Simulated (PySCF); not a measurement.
Gas-phase reaction: WF6 + 6 HCl ⇌ WCl6 + 6 HF

Computed with PySCF (xtb for GFN2) and rigid-rotor harmonic-oscillator thermochemistry at 1 bar. † marks an energy on the PBE0/def2-TZVP geometry and frequencies; other levels use their own. CCSD(T) freezes the core. All species are closed-shell singlets. W: scalar-relativistic def2 core potential, no spin-orbit coupling. CCSD(T) isn't extrapolated to the basis-set limit. The harmonic model lacks anharmonicity and excited electronic states, which grow with temperature; levels with a mode under 35 cm⁻¹ are left out. Soft modes under 120 cm⁻¹ make the harmonic entropy rough for WCl6. Warning, large T1 diagnostic: WCl6, WF6 (CCSD(T)/def2-SVP†).

ΔH° and ΔS° at 298 K: BLYP/def2-TZVP† 281 kJ, -12 J/K; CCSD(T)/def2-SVP† 282 kJ, -12 J/K; GFN2-xTB 674 kJ, -15 J/K.

Q: With the heat capacities included, give log10 K (1 bar) at 800, 1200, 1600, 2000, 2500 K from BLYP/def2-TZVP†, CCSD(T)/def2-SVP†, GFN2-xTB.

A: 
```csv
T (K),BLYP/def2-TZVP†,CCSD(T)/def2-SVP†,GFN2-xTB
800,-18.7,-18.8,-44.7
1200,-12.5,-12.5,-30.0
1600,-9.4,-9.4,-22.8
2000,-7.6,-7.6,-18.4
2500,-6.1,-6.2,-15.0
```
